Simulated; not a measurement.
# Na2H2SO (built on the sites of a database entry of NaHO): a soft mode frozen in, part 2 of 3

Wanted: the energy along a soft mode of Na2H2SO (built on the sites of a database entry of NaHO) and the structure at the end.

DFT PBEsol, scalar-relativistic, plane waves, PAW.

So far, highest frequency on the path or at a solved wavevector (cm⁻¹): step 2 (the dispersion) 3631. Also lowest frequency on the path (cm⁻¹): step 2 -417.

The structure was built from a prototype and need not be the compound's stable phase.

## Step 4: The mode frozen in, largest atomic shift 0.32 Å

The atoms are moved along the unstable eigenvector, the largest shift by 0.32 Å, with the cell fixed.

The input, input.yaml:

```yaml
crystal:
  lattice:
    - [1.9071828163, -5.9202682505, 0.0]
    - [1.9071828163, 5.9202682505, 0.0]
    - [0.0, 0.0, 3.772592245]
  atoms:
    - { symbol: Na, position: [0.3198702215, 0.6801297785, 0.2504255817] }
    - { symbol: Na, position: [0.6317228143, 0.3682771857, 0.7491625552] }
    - { symbol: H, position: [0.0493096067, 0.9506903933, 0.2082292243] }
    - { symbol: H, position: [0.9909204428, 0.0090795572, 0.6651776871] }
    - { symbol: S, position: [0.8764542679, 0.1235457321, 0.7528222068] }
    - { symbol: O, position: [0.1317226467, 0.8682773533, 0.2529123395] }
kpoints:
  mp_grid: { grid: [6, 6, 6] }
hamiltonian:
  xc: pbesol
scf:
  occupations: { method: gaussian, width: 0.02 }
output:
  forces: true
  stress: true
  eigenvalues: true
```

Command:

```console
$ dft run input.yaml --threads 8 --pin off --max-ram 14336MiB --backend cpu --events-out ev --progress --plain --runs-dir out
```

Numbers of over 12 decimals in the logs are rounded to 6 here.

Log:

```text
[...]
Crystal: 6 atoms, lattice volume = 85.193 Å³
Basis set: ecut = 420 eV, 1673 PW (Γ), exchange–correlation on 90×90×54 points (8 copies of the dense FFT grid, shifted against one another)
Bands: 22, of which v1, the nominal top of the filled ones, is band 16 counted from 1 (15 counted from 0)
Symmetry: 2 space group operations
[...]
k-points: 68 of 216 (time reversal used)
[...]
k-point 0: bands = [... 12 lower, 1.1162, 1.1976, 2.1133, 2.2200, 4.5467, 6.8931, 9.0626, 10.3564, ... 1 higher]
  k-point 1: bands = [... 12 lower, 0.8574, 1.2084, 1.4748, 2.1553, 5.1302, 7.3072, 9.5762, 9.8491, ... 1 higher]
  k-point 2: bands = [... 12 lower, 0.3737, 0.4904, 1.2296, 2.2427, 6.2012, 7.6297, 9.1662, 9.6020, ... 1 higher]
  k-point 67: bands = [... 12 lower, 0.2835, 0.8070, 1.2399, 2.2864, 6.1234, 7.2488, 8.9677, 9.8273, ... 1 higher]
[key lines of the parts left out:]
SCF converged after 7 iterations
Free energy (F): -4431.931351 eV
Fermi energy:    3.429571 eV
P = ⅓ Tr σ = -1.1229 GPa (-11.229 kbar)
```

The job ended after 1.9 s (8 threads of Arm Neoverse V1, shared host; peak memory 0.55 GiB; 13 s of CPU time).

Numbers from this step:

| Property | Result |
| --- | --- |
| pressure | -1.123 GPa |
| gap on the k-mesh | 2.234 eV |
| energy from the undistorted cell | -3.236 meV/atom |

The energy, extrapolated to zero smearing, is -3.24 meV/atom against the undistorted cell.

The run ends at a pressure of -1.12 GPa, with forces up to 0.81 eV/Å.

## Step 5: Energy along the mode, all amplitudes (two of the runs are shown above)

An imaginary frequency means negative curvature, so the energy should fall and then rise again as anharmonic terms take over.

Numbers from this step:

```
depth at the lowest point sampled  : 3.236 meV/atom
largest atomic shift at that point : 0.32 Å
```

Energy from the parent against largest atomic shift:

```
largest atomic shift (Å)  energy from the parent (meV/atom)
                   0.000                                  0
                   0.040                              -0.11
                   0.080                             -0.429
                   0.140                              -1.21
                   0.220                              -2.46
                   0.320                              -3.24
                   0.450                             -0.113
                   0.600                               13.9
```

Displacement at unit largest shift by atom:

```
atom  x (Å)  y (Å)  z (Å)  size
 Na1   0.00   0.00   0.01  0.01
 Na2   0.00   0.00  -0.01  0.01
  H3   0.00   0.00  -0.49  0.49
  H4   0.00   0.00  -1.00  1.00
  S5   0.00   0.00   0.03  0.03
  O6   0.00   0.00   0.03  0.03
```

The lowest of the steps tried is at 0.32 Å, 3.24 meV/atom below the parent; the bottom of the well need not coincide with a step.

## Step 6: Relaxing from the distorted cell

Starting from the lowest point found, all atoms and the cell are let go, so that strain and other modes of the same symmetry can join in.

Changes to input.yaml since step 4:

```diff
@@ -17,3 +17,3 @@
 scf:
-  occupations: { method: gaussian, width: 0.02 }
+  occupations: { method: fixed }
 output:
@@ -22 +22,6 @@
   eigenvalues: true
+relax:
+  adjacent_minimum: "off"
+  f_tol: 0.002
+  max_steps: 120
+  cell: { stress_tol: 0.03 }
```

Log:

```text
[...]
Crystal: 6 atoms, lattice volume = 85.193 Å³
Basis set: ecut = 420 eV, 1673 PW (Γ), exchange–correlation on 90×90×54 points (8 copies of the dense FFT grid, shifted against one another)
Bands: 22, of which v1, the nominal top of the filled ones, is band 16 counted from 1 (15 counted from 0)
Symmetry: 2 space group operations
[...]
k-points: 68 of 216 (time reversal used)
[...]
SCF iter   1: F=—  HF=-4431.945658 eV  |F-HF|=—  |Δ(HF+E_count)|=         —  Δρ=8.19e-3  dr2=5.10e-2  ethr=1.77e-3  ⟨swp⟩=4.9  Hψ=6215  notcnv=0  defer=267
[...]
SCF iter   7: F=-4431.931351 eV  HF=-4431.931351 eV  |F-HF|=3.29e-8  |Δ(HF+E_count)|=   3.07e-7  Δρ=5.72e-6  dr2=3.82e-8  ethr=3.13e-10  ⟨swp⟩=9.8  Hψ=8288  notcnv=0
SCF 1 converged in 7 iterations: F = -4431.931351 eV  dr2 = 3.82e-8
[...]
relax step   1: F+E_penalty+E_count = -4431.93135098 eV  Δ(F+E_penalty+E_count) = +0.000e0 eV  max|allowed force component| = 8.053e-1 eV/Å  Δτ_max = 0.0000 Å  P = -1.123 GPa  Ω = 85.193 Å³  (7 SCF iters, dr2 threshold 1.00e-7 eV, accepted)
Crystal: 6 atoms, lattice volume = 83.714 Å³
Basis set: ecut = 420 eV, 1617 PW (Γ), exchange–correlation on 90×90×54 points (8 copies of the dense FFT grid, shifted against one another)
[...]
iter 1 solved again at ethr=1.43e-4 eV; its pass at ethr=3.10e-3 eV (dr2=4.57e-2 eV) is discarded
[...]
SCF iter   7: F=-4431.997745 eV  HF=-4431.997745 eV  |F-HF|=3.03e-8  |Δ(HF+E_count)|=   5.75e-7  Δρ=1.24e-5  dr2=1.33e-7  ethr=1.87e-9  ⟨swp⟩=10.1  Hψ=7606  notcnv=0
SCF 2 converged in 7 iterations: F = -4431.997745 eV  dr2 = 1.33e-7
relax step   2: F+E_penalty+E_count = -4431.99774510 eV  Δ(F+E_penalty+E_count) = -6.639e-2 eV  max|allowed force component| = 5.056e-1 eV/Å  Δτ_max = 0.1120 Å  P = -0.745 GPa  Ω = 83.714 Å³  energy of the carried Pulay correction = +2.003e-3 eV  (7 SCF iters, dr2 threshold 6.00e-7 eV, accepted)
Crystal: 6 atoms, lattice volume = 82.360 Å³
Basis set: ecut = 420 eV, 1589 PW (Γ), exchange–correlation on 90×90×54 points (8 copies of the dense FFT grid, shifted against one another)
[...]
SCF iter   7: F=-4432.054532 eV  HF=-4432.054532 eV  |F-HF|=1.92e-8  |Δ(HF+E_count)|=   3.41e-7  Δρ=7.15e-6  dr2=4.92e-8  ethr=1.87e-9  ⟨swp⟩=10.1  Hψ=7958  notcnv=0
SCF 3 converged in 7 iterations: F = -4432.054532 eV  dr2 = 4.92e-8
relax step   3: F+E_penalty+E_count = -4432.05453236 eV  Δ(F+E_penalty+E_count) = -5.679e-2 eV  max|allowed force component| = 6.672e-1 eV/Å  Δτ_max = 0.1941 Å  P = -0.880 GPa  Ω = 82.360 Å³  energy of the carried Pulay correction = +3.868e-3 eV  (7 SCF iters, dr2 threshold 6.00e-7 eV, accepted)
[... from here on, the SCF cycles and remarks between the steps are left out ...]
relax step   4: F+E_penalty+E_count = -4432.05645440 eV  Δ(F+E_penalty+E_count) = -1.922e-3 eV  max|allowed force component| = 6.471e-1 eV/Å  Δτ_max = 0.1087 Å  P = +1.029 GPa  Ω = 81.948 Å³  energy of the carried Pulay correction = +4.443e-3 eV  (7 SCF iters, dr2 threshold 6.00e-7 eV, accepted)
relax step   5: F+E_penalty+E_count = -4432.01628950 eV  Δ(F+E_penalty+E_count) = +4.016e-2 eV  max|allowed force component| = 1.635e0 eV/Å  Δτ_max = 0.1946 Å  P = -1.207 GPa  Ω = 79.787 Å³  energy of the carried Pulay correction = +7.498e-3 eV  (7 SCF iters, dr2 threshold 6.00e-7 eV, rejected (line search))
relax step   6: F+E_penalty+E_count = -4432.09493997 eV  Δ(F+E_penalty+E_count) = -3.849e-2 eV  max|allowed force component| = 1.801e-1 eV/Å  Δτ_max = 0.0922 Å  P = -0.194 GPa  Ω = 81.678 Å³  energy of the carried Pulay correction = +4.820e-3 eV  (10 SCF iters, accepted)
relax step   7: F+E_penalty+E_count = -4432.12638903 eV  Δ(F+E_penalty+E_count) = -3.145e-2 eV  max|allowed force component| = 2.395e-1 eV/Å  Δτ_max = 0.1000 Å  P = -0.201 GPa  Ω = 81.587 Å³  energy of the carried Pulay correction = +4.947e-3 eV  (6 SCF iters, dr2 threshold 6.00e-7 eV, accepted)
relax step   8: F+E_penalty+E_count = -4432.14374505 eV  Δ(F+E_penalty+E_count) = -1.736e-2 eV  max|allowed force component| = 8.666e-1 eV/Å  Δτ_max = 0.1462 Å  P = -0.304 GPa  Ω = 81.432 Å³  energy of the carried Pulay correction = +5.165e-3 eV  (7 SCF iters, dr2 threshold 6.00e-7 eV, accepted)
relax step   9: F+E_penalty+E_count = -4432.18684366 eV  Δ(F+E_penalty+E_count) = -4.310e-2 eV  max|allowed force component| = 5.631e-1 eV/Å  Δτ_max = 0.0825 Å  P = +0.318 GPa  Ω = 81.385 Å³  energy of the carried Pulay correction = +5.231e-3 eV  (7 SCF iters, dr2 threshold 6.00e-7 eV, accepted)
relax step  10: F+E_penalty+E_count = -4432.23243155 eV  Δ(F+E_penalty+E_count) = -4.559e-2 eV  max|allowed force component| = 9.136e-1 eV/Å  Δτ_max = 0.1822 Å  P = +1.941 GPa  Ω = 82.049 Å³  energy of the carried Pulay correction = +4.301e-3 eV  (7 SCF iters, dr2 threshold 6.00e-7 eV, accepted)
relax step  11: F+E_penalty+E_count = -4432.34620284 eV  Δ(F+E_penalty+E_count) = -1.138e-1 eV  max|allowed force component| = 6.872e-1 eV/Å  Δτ_max = 0.1482 Å  P = +0.335 GPa  Ω = 82.451 Å³  energy of the carried Pulay correction = +3.742e-3 eV  (7 SCF iters, dr2 threshold 6.00e-7 eV, accepted)
relax step  12: F+E_penalty+E_count = -4432.36711399 eV  Δ(F+E_penalty+E_count) = -2.091e-2 eV  max|allowed force component| = 1.855e0 eV/Å  Δτ_max = 0.1233 Å  P = +0.434 GPa  Ω = 82.891 Å³  energy of the carried Pulay correction = +3.134e-3 eV  (7 SCF iters, dr2 threshold 6.00e-7 eV, accepted)
relax step  13: F+E_penalty+E_count = -4431.10508212 eV  Δ(F+E_penalty+E_count) = +1.262e0 eV  max|allowed force component| = 1.189e1 eV/Å  Δτ_max = 0.1947 Å  P = +7.675 GPa  Ω = 82.812 Å³  energy of the carried Pulay correction = +3.242e-3 eV  (7 SCF iters, dr2 threshold 6.00e-7 eV, rejected (line search))
relax step  14: F+E_penalty+E_count = -4432.46049612 eV  Δ(F+E_penalty+E_count) = -9.338e-2 eV  max|allowed force component| = 9.051e-1 eV/Å  Δτ_max = 0.0974 Å  P = +0.494 GPa  Ω = 82.278 Å³  energy of the carried Pulay correction = +3.983e-3 eV  (11 SCF iters, accepted)
relax step  15: F+E_penalty+E_count = -4432.48791764 eV  Δ(F+E_penalty+E_count) = -2.742e-2 eV  max|allowed force component| = 1.336e-1 eV/Å  Δτ_max = 0.1000 Å  P = -0.085 GPa  Ω = 82.561 Å³  energy of the carried Pulay correction = +3.590e-3 eV  (6 SCF iters, dr2 threshold 6.00e-7 eV, accepted)
relax step  16: F+E_penalty+E_count = -4432.48972882 eV  Δ(F+E_penalty+E_count) = -1.811e-3 eV  max|allowed force component| = 1.091e-1 eV/Å  Δτ_max = 0.0185 Å  P = -0.059 GPa  Ω = 82.508 Å³  energy of the carried Pulay correction = +3.664e-3 eV  (5 SCF iters, dr2 threshold 6.00e-7 eV, accepted)
relax step  17: F+E_penalty+E_count = -4432.49139341 eV  Δ(F+E_penalty+E_count) = -1.665e-3 eV  max|allowed force component| = 3.667e-2 eV/Å  Δτ_max = 0.0124 Å  P = +0.026 GPa  Ω = 82.478 Å³  energy of the carried Pulay correction = +3.705e-3 eV  (5 SCF iters, dr2 threshold 6.00e-7 eV, accepted)
relax step  18: F+E_penalty+E_count = -4432.49206274 eV  Δ(F+E_penalty+E_count) = -6.693e-4 eV  max|allowed force component| = 2.406e-2 eV/Å  Δτ_max = 0.0290 Å  P = +0.063 GPa  Ω = 82.334 Å³  energy of the carried Pulay correction = +3.906e-3 eV  (6 SCF iters, dr2 threshold 8.40e-8 eV, accepted)
relax step  19: F+E_penalty+E_count = -4432.49197486 eV  Δ(F+E_penalty+E_count) = +8.788e-5 eV  max|allowed force component| = 2.959e-2 eV/Å  Δτ_max = 0.0338 Å  P = -0.014 GPa  Ω = 82.500 Å³  energy of the carried Pulay correction = +3.675e-3 eV  (6 SCF iters, dr2 threshold 3.62e-8 eV, accepted)
relax step  20: F+E_penalty+E_count = -4432.49217463 eV  Δ(F+E_penalty+E_count) = -1.998e-4 eV  max|allowed force component| = 2.240e-3 eV/Å  Δτ_max = 0.0094 Å  P = -0.006 GPa  Ω = 82.480 Å³  energy of the carried Pulay correction = +3.703e-3 eV  (5 SCF iters, dr2 threshold 5.47e-8 eV, accepted)
relax step  21: F+E_penalty+E_count = -4432.49219334 eV  Δ(F+E_penalty+E_count) = -1.871e-5 eV  max|allowed force component| = 6.688e-4 eV/Å  Δτ_max = 0.0017 Å  P = +0.000 GPa  Ω = 82.467 Å³  energy of the carried Pulay correction = +3.720e-3 eV  (6 SCF iters, dr2 threshold 3.14e-10 eV, accepted)
relax step  22: F+E_penalty+E_count = -4432.51173713 eV  Δ(F+E_penalty+E_count) = -1.954e-2 eV  max|allowed force component| = 1.243e-2 eV/Å  Δτ_max = 0.0000 Å  P = +0.304 GPa  Ω = 82.467 Å³  stress off target by 6.99e-1 GPa  SCF on the basis re-selected at this cell (its energy is not comparable with the rows above)  (8 SCF iters)
relax step  23: F+E_penalty+E_count = -4432.51324354 eV  Δ(F+E_penalty+E_count) = -1.506e-3 eV  max|allowed force component| = 6.517e-2 eV/Å  Δτ_max = 0.0070 Å  P = +0.042 GPa  Ω = 83.142 Å³  energy of the carried Pulay correction = -9.432e-4 eV  (5 SCF iters, dr2 threshold 6.00e-7 eV, accepted)
relax step  24: F+E_penalty+E_count = -4432.51416418 eV  Δ(F+E_penalty+E_count) = -9.206e-4 eV  max|allowed force component| = 4.964e-2 eV/Å  Δτ_max = 0.0055 Å  P = -0.044 GPa  Ω = 83.561 Å³  energy of the carried Pulay correction = -1.464e-3 eV  (6 SCF iters, dr2 threshold 2.65e-7 eV, accepted)
relax step  25: F+E_penalty+E_count = -4432.51371378 eV  Δ(F+E_penalty+E_count) = +4.504e-4 eV  max|allowed force component| = 8.646e-2 eV/Å  Δτ_max = 0.0237 Å  P = +0.090 GPa  Ω = 83.675 Å³  energy of the carried Pulay correction = -1.584e-3 eV  (6 SCF iters, dr2 threshold 1.54e-7 eV, rejected (line search))
relax step  26: F+E_penalty+E_count = -4432.51446448 eV  Δ(F+E_penalty+E_count) = -3.003e-4 eV  max|allowed force component| = 4.827e-3 eV/Å  Δτ_max = 0.0071 Å  P = +0.019 GPa  Ω = 83.616 Å³  energy of the carried Pulay correction = -1.520e-3 eV  (9 SCF iters, accepted)
relax step  27: F+E_penalty+E_count = -4432.51440046 eV  Δ(F+E_penalty+E_count) = +6.402e-5 eV  max|allowed force component| = 1.522e-2 eV/Å  Δτ_max = 0.0173 Å  P = -0.020 GPa  Ω = 83.719 Å³  energy of the carried Pulay correction = -1.646e-3 eV  (7 SCF iters, dr2 threshold 1.65e-8 eV, accepted)
relax step  28: F+E_penalty+E_count = -4432.51441911 eV  Δ(F+E_penalty+E_count) = -1.865e-5 eV  max|allowed force component| = 2.692e-3 eV/Å  Δτ_max = 0.0042 Å  P = -0.001 GPa  Ω = 83.738 Å³  energy of the carried Pulay correction = -1.672e-3 eV  (5 SCF iters, dr2 threshold 1.45e-8 eV, accepted)
relax step  29: F+E_penalty+E_count = -4432.51442546 eV  Δ(F+E_penalty+E_count) = -6.344e-6 eV  max|allowed force component| = 9.394e-4 eV/Å  Δτ_max = 0.0009 Å  P = -0.000 GPa  Ω = 83.735 Å³  energy of the carried Pulay correction = -1.668e-3 eV  (6 SCF iters, dr2 threshold 4.53e-10 eV, accepted)
relax step  30: F+E_penalty+E_count = -4432.51661789 eV  Δ(F+E_penalty+E_count) = -2.192e-3 eV  max|allowed force component| = 1.683e-3 eV/Å  Δτ_max = 0.0000 Å  P = +0.036 GPa  Ω = 83.735 Å³  stress off target by 7.89e-2 GPa  SCF on the basis re-selected at this cell (its energy is not comparable with the rows above)  (8 SCF iters)
relax step  31: F+E_penalty+E_count = -4432.51651296 eV  Δ(F+E_penalty+E_count) = +1.049e-4 eV  max|allowed force component| = 3.926e-3 eV/Å  Δτ_max = 0.0014 Å  P = +0.007 GPa  Ω = 83.866 Å³  energy of the carried Pulay correction = -1.669e-4 eV  (6 SCF iters, dr2 threshold 1.55e-8 eV, accepted)
relax step  32: F+E_penalty+E_count = -4432.51647428 eV  Δ(F+E_penalty+E_count) = +3.868e-5 eV  max|allowed force component| = 5.867e-4 eV/Å  Δτ_max = 0.0009 Å  P = +0.003 GPa  Ω = 83.897 Å³  energy of the carried Pulay correction = -2.088e-4 eV  (6 SCF iters, dr2 threshold 9.64e-10 eV, accepted)
[...]
SCF iter   6: F=-4432.516661 eV  HF=-4432.516661 eV  |F-HF|=1.18e-11  |Δ(HF+E_count)|=  5.18e-11  Δρ=1.24e-7  dr2=6.51e-12  ethr=1.00e-12  ⟨swp⟩=10.9  Hψ=8647  notcnv=0
SCF 33 converged in 6 iterations: F = -4432.516661 eV  dr2 = 6.51e-12
relax step  33: F+E_penalty+E_count = -4432.51666144 eV  Δ(F+E_penalty+E_count) = -1.872e-4 eV  max|allowed force component| = 6.252e-4 eV/Å  Δτ_max = 0.0000 Å  P = +0.004 GPa  Ω = 83.897 Å³  stress off target by 1.24e-2 GPa  SCF on the basis re-selected at this cell (its energy is not comparable with the rows above)  (6 SCF iters)
[...]
SCF converged after 6 iterations
Free energy (F): -4432.516661 eV
[...]
Internal energy: -4432.516661 eV  (E = F + TS)
E sigma→0 (E₀):  -4432.516661 eV
Fermi energy:    2.946548 eV
[...]
--- Forces (eV/Å), atoms counted from 1 ---
  atom   1  Na     0.00000000     0.00013968    -0.00014917
  atom   2  Na     0.00000000     0.00006050    -0.00007147
  atom   3  H      0.00000000     0.00035794     0.00011243
  atom   4  H      0.00000000     0.00000227    -0.00059894
  atom   5  S      0.00000000    -0.00019000     0.00008196
  atom   6  O      0.00000000    -0.00034440     0.00062520
  max |Σ_I F_I| component: 2.60e-5 eV/Å
--- Stress (GPa, compression-positive) ---
        0.012355      -0.000000       0.000000
       -0.000000      -0.005220      -0.000517
        0.000000      -0.000517       0.005280
  P = ⅓ Tr σ = 0.0041 GPa (0.041 kbar)
--- Band table (eV; the first three rows and the last of 68) ---
  k-point 0: bands = [... 12 lower, -0.1953, 1.7179, 2.3549, 2.8790, 5.0776, 7.8018, 9.2852, 10.1211, ... 2 higher]
  k-point 1: bands = [... 12 lower, -0.1853, 1.7400, 1.8744, 2.8936, 5.6175, 8.0554, 9.2830, 10.2886, ... 2 higher]
  k-point 2: bands = [... 12 lower, -0.1652, 1.1735, 1.7864, 2.9233, 6.5326, 8.5405, 9.4959, 9.7796, ... 2 higher]
  k-point 67: bands = [... 12 lower, -0.1586, 1.5569, 1.7508, 2.9085, 6.7096, 8.7463, 9.3397, 10.0058, ... 2 higher]
--- Relaxed structure (30 steps of the walk, 27 accepted, 3 SCFs on fresh bases) ---
  F+E_penalty+E_count = -4432.51666144 eV   max|allowed force component| = 6.252e-4 eV/Å   (the final SCF, on the basis selected at the relaxed cell)
  cell:  # Å, volume = 83.8965 Å³
    - [1.996002, -4.908751, -0.010657]
    - [1.996002, 4.908751, 0.010657]
    - [0, 0.00679094, 4.281377]
  atoms:
    - { symbol: Na, position: [0.334597, 0.665403, 0.304665] }
    - { symbol: Na, position: [0.609456, 0.390544, 0.767808] }
    - { symbol: H, position: [0.037118, 0.962882, 0.144885] }
    - { symbol: H, position: [1.028313, -0.028313, 0.505934] }
    - { symbol: S, position: [0.888517, 0.111483, 0.822173] }
    - { symbol: O, position: [0.101999, 0.898001, 0.333265] }
```

Run time: 72 s. Hardware: 8 threads; peak memory 0.6 GiB; 8.8 min of CPU time.

The steps of the relaxation (22 of 33):

```
step  energy less that of the first step (eV)  largest force component (eV/Å)  pressure (GPa)  volume (Å³)
   1                                   0.0000                          0.8053           -1.12        85.19
   3                                  -0.1232                          0.6672           -0.88        82.36
   4                                  -0.1251                          0.6471            1.03        81.95
   6                                  -0.1636                          0.1801           -0.19        81.68
   7                                  -0.1950                          0.2395           -0.20        81.59
   9                                  -0.2555                          0.5631            0.32        81.38
  10                                  -0.3011                          0.9136            1.94        82.05
  12                                  -0.4358                          1.8548            0.43        82.89
  13                                   0.8263                         11.8933            7.68        82.81
  15                                  -0.5566                          0.1336           -0.08        82.56
  16                                  -0.5584                          0.1091           -0.06        82.51
  18                                  -0.5607                          0.0241            0.06        82.33
  19                                  -0.5606                          0.0296           -0.01        82.50
  21                                  -0.5608                          0.0007            0.00        82.47
 22*                                  -0.5804                          0.0124            0.30        82.47
  24                                  -0.5828                          0.0496           -0.04        83.56
  25                                  -0.5824                          0.0865            0.09        83.67
  27                                  -0.5830                          0.0152           -0.02        83.72
  28                                  -0.5831                          0.0027            0.00        83.74
 30*                                  -0.5853                          0.0017            0.04        83.74
  31                                  -0.5852                          0.0039            0.01        83.87
 33*                                  -0.5853                          0.0006            0.00        83.90
```

Relaxation steps marked * repeat the geometry before them on a plane-wave basis chosen anew for their cell, so energy and pressure can jump there. Other such steps can lie between the rows shown. Relaxation steps 5, 13, 25 were tried and not accepted.

The run keeps the 2 symmetry operations that it works with, so distortions that break them were not tested.

```
     cell as run  before   after   change
           a (Å)   6.220   5.299  -14.8 %
           b (Å)   6.220   5.299  -14.8 %
           c (Å)   3.773   4.281  +13.5 %
           α (°)   90.00   89.80   -0.2 %
           β (°)   90.00   90.20   +0.2 %
           γ (°)  144.29  135.74   -5.9 %
volume (Å³/atom)   14.20   13.98   -1.5 %
```

The atoms that moved most (Å, as changes of fractional coordinates times the final cell):

```
atom     dx      dy      dz  length
  H4  0.000  -0.368  -0.683   0.776
  O6  0.000   0.292   0.345   0.452
  S5  0.000  -0.118   0.297   0.319
  H3  0.000   0.119  -0.271   0.296
 Na1  0.000  -0.144   0.232   0.273
 Na2  0.000   0.219   0.080   0.233
```

Numbers from this step:

* pressure: 0.004138 GPa
* gap on the k-mesh: 2.131 eV
* volume per atom: 13.98 Å³

The distorted start has space group Cm; the relaxation ends in Cm.

(Continued in part 3 of 3.)

[Logs are printed without paths, hosts, clocks, repeated set-up lines and the standing remarks that a program may print on its own settings, such as how far it seeks lower states.]

[Hosts, paths, dates, database ids (printed as entryN), source tags and the programs' standing remarks are cut or masked in the printed files.]
